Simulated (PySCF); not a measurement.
Gas-phase reaction: 6 Al + 2 H2O ⇌ Al2O2 + 4 AlH

Energies from PySCF, thermal terms from the rigid-rotor harmonic-oscillator model, ideal gas at 1 bar. Table values come from the NASA 1993 polynomials. After a fit of one offset per element over all species, the range-separated, M06-2X, PBE0/def2-QZVP and CCSD(T)/def2-TZVPP enthalpies, where run, lie to one side of the table for Al2O2 (+36 kJ/mol), AlH (-36 kJ/mol): a fault of the table's entry, another state or a shared error of the levels is possible; this was not checked at source. S°(298 K) at PBE0/def2-TZVP differs from the NASA 1993 table for Al2O2 (-11 J/mol/K); whether the harmonic model or the table's entry is off was not settled. † marks an energy on the PBE0/def2-TZVP geometry and frequencies; other levels use their own. 6-31G* has spherical d functions here. Open shells (unrestricted): Al (multiplicity 2, electronic degeneracy 6); the rest are closed-shell singlets. Spin-orbit splitting is ignored; it lowers the true energy and changes the entropy of Al. The harmonic model lacks anharmonicity and excited electronic states, which grow with temperature; levels with a mode under 35 cm⁻¹ are left out. Strong static correlation: Al2O2. The table's entry may be an old estimate for Al2O2, AlH (not checked at source).

```json
[
 {"level": "table", "ΔH°(298 K), kJ": "-851.5", "minus table": "-", "ΔG°(1600 K), kJ": "-325.2"},
 {"level": "BLYP/def2-TZVP†", "ΔH°(298 K), kJ": "-881.1", "minus table": "-29.6", "ΔG°(1600 K), kJ": "-330.4"},
 {"level": "HF/6-31G*", "ΔH°(298 K), kJ": "-514.8", "minus table": "336.7", "ΔG°(1600 K), kJ": "37.0"},
 {"level": "PBE0/def2-QZVP†", "ΔH°(298 K), kJ": "-793.8", "minus table": "57.7", "ΔG°(1600 K), kJ": "-243.0"},
 {"level": "PBE0/def2-SVP†", "ΔH°(298 K), kJ": "-812.9", "minus table": "38.6", "ΔG°(1600 K), kJ": "-262.1"},
 {"level": "PBE0/def2-TZVP", "ΔH°(298 K), kJ": "-812.6", "minus table": "38.9", "ΔG°(1600 K), kJ": "-261.8"},
 {"level": "r2SCAN/def2-TZVP†", "ΔH°(298 K), kJ": "-876.9", "minus table": "-25.4", "ΔG°(1600 K), kJ": "-326.1"},
 {"level": "LDA/def2-TZVP†", "ΔH°(298 K), kJ": "-992.1", "minus table": "-140.6", "ΔG°(1600 K), kJ": "-441.3"}
]
```
